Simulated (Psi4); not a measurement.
Br4Ge, charge +1, doublet, geometry from GFN2-xTB of the parent state (a state made from the parent by changing its charge; the spin is typed, not shown lowest); BLYP/3-21G run with Psi4.

Input for Psi4:
```
memory 2 GB

molecule {
1 2
Br    2.02535694   -0.86834349    0.82053862
Ge    0.00000000    0.00000000   -0.00000000
Br   -1.12672042   -1.66192741   -1.22387628
Br   -1.34295025    0.69271028    1.80166919
Br    0.44431373    1.83756062   -1.39833153
}

set {
  basis 3-21g
  reference uks
}

energy('blyp')
print_variables()
```

Q: What does Psi4 print? Leave out banner, timings and long lists.

A: 
```
   => Loading Basis Set <=

    Name: 3-21G
    Role: ORBITAL
    Keyword: BASIS

         ---------------------------------------------------------
                                   SCF
               by Justin Turney, Rob Parrish, Andy Simmonett
                          and Daniel G. A. Smith
                              UKS Reference
         ---------------------------------------------------------

  ==> Geometry <==

    Molecular point group: c1
    Full point group: Td

    Geometry (in Angstrom), charge = 1, multiplicity = 2:

       Center              X                  Y                   Z               Mass
    ------------   -----------------  -----------------  -----------------  -----------------
         BR           2.025356940000    -0.868343490000     0.820538620000    78.918337600000
         GE          -0.000000000000     0.000000000000     0.000000000000    73.921177761000
         BR          -1.126720420000    -1.661927410000    -1.223876280000    78.918337600000
         BR          -1.342950250000     0.692710280000     1.801669190000    78.918337600000
         BR           0.444313730000     1.837560620000    -1.398331530000    78.918337600000

  Running in c1 symmetry.

  Rotational constants: A =      0.01449  B =      0.01449  C =      0.01449 [cm^-1]
  Rotational constants: A =    434.30468  B =    434.30468  C =    434.30468 [MHz]
  Nuclear repulsion = 2021.085975614302470

  Charge       = 1
  Multiplicity = 2
  Electrons    = 171
  Nalpha       = 86
  Nbeta        = 85

  ==> Algorithm <==

  SCF Algorithm Type is DF.
  DIIS enabled.
  MOM disabled.
  Fractional occupation disabled.
  Guess Type is SAD.
  Energy threshold   = 1.00e-06
  Density threshold  = 1.00e-06
  Integral threshold = 1.00e-12

  ==> Primary Basis <==

  Basis Set: 3-21G
    Blend: 3-21G
    Number of shells: 50
    Number of basis functions: 115
    Number of Cartesian functions: 115
    Spherical Harmonics?: false
    Max angular momentum: 2

  ==> DFT Potential <==

   => LibXC <=

    Version 7.1.2
    S. Lehtola, C. Steigemann, M. J. T. Oliveira, and M. A. L. Marques,  SoftwareX 7, 1–5 (2018) (10.1016/j.softx.2017.11.002)

   => Composite Functional: BLYP <=

    BLYP GGA Exchange-Correlation Functional

    P.J. Stephens et. al., J. Phys. Chem., 98, 11623-11627, 1994
    B. Miehlich et. al., Chem. Phys. Lett., 157(3), 200-206 1989

    Deriv               =              1
    GGA                 =           TRUE
[...]
   @DF-UKS iter  89: -12313.96083444541000   -1.21799e-03   6.82300e-04 DIIS/ADIIS
   @DF-UKS iter  90: -12313.96113718597007   -3.02741e-04   6.71238e-04 DIIS/ADIIS
   @DF-UKS iter  91: -12313.96734262664177   -6.20544e-03   3.77571e-04 DIIS/ADIIS
   @DF-UKS iter  92: -12313.96787479813065   -5.32171e-04   3.36689e-04 DIIS/ADIIS
   @DF-UKS iter  93: -12313.96425011707652    3.62468e-03   5.50038e-04 DIIS/ADIIS
   @DF-UKS iter  94: -12313.95979317471574    4.45694e-03   7.04283e-04 DIIS/ADIIS
   @DF-UKS iter  95: -12313.96202075927067   -2.22758e-03   6.32352e-04 DIIS/ADIIS
   @DF-UKS iter  96: -12313.96502405923457   -3.00330e-03   5.08180e-04 DIIS/ADIIS
   @DF-UKS iter  97: -12313.96519119035293   -1.67131e-04   5.02001e-04 DIIS/ADIIS
   @DF-UKS iter  98: -12313.96242025834545    2.77093e-03   6.10953e-04 DIIS/ADIIS
   @DF-UKS iter  99: -12313.96972393426768   -7.30368e-03   1.17550e-04 DIIS/ADIIS
   @DF-UKS iter 100: -12313.96387338799104    5.85055e-03   5.68017e-04 DIIS/ADIIS

PsiException: Could not converge SCF iterations in 100 iterations.

  Failed to converge.

Traceback (most recent call last):
  File "psi4", line 375, in <module>
  File "<string>", line 26, in <module>
  File "site-packages/psi4/driver/driver.py", line 533, in energy
  File "site-packages/psi4/driver/procrouting/proc.py", line 2760, in run_scf
  File "site-packages/psi4/driver/procrouting/proc.py", line 2047, in scf_helper
  File "site-packages/psi4/driver/procrouting/scf_proc/scf_iterator.py", line 93, in scf_compute_energy
  File "site-packages/psi4/driver/procrouting/scf_proc/scf_iterator.py", line 86, in scf_compute_energy
  File "site-packages/psi4/driver/procrouting/scf_proc/scf_iterator.py", line 609, in scf_iterate

psi4.driver.p4util.exceptions.SCFConvergenceError: Could not converge SCF iterations in 100 iterations.

Printing out the relevant lines from the Psithon --> Python processed input file:
    Br    0.44431373    1.83756062   -1.39833153
    """)
    core.IO.set_default_namespace("")
    core.set_global_option("BASIS", "3-21g")
    core.set_global_option("REFERENCE", "uks")
--> energy('blyp')
    print_variables()

!-------------------------------------------------------!
!                                                       !
!  Could not converge SCF iterations in 100 iterations. !
!                                                       !
!-------------------------------------------------------!
```

Convergence was not reached.
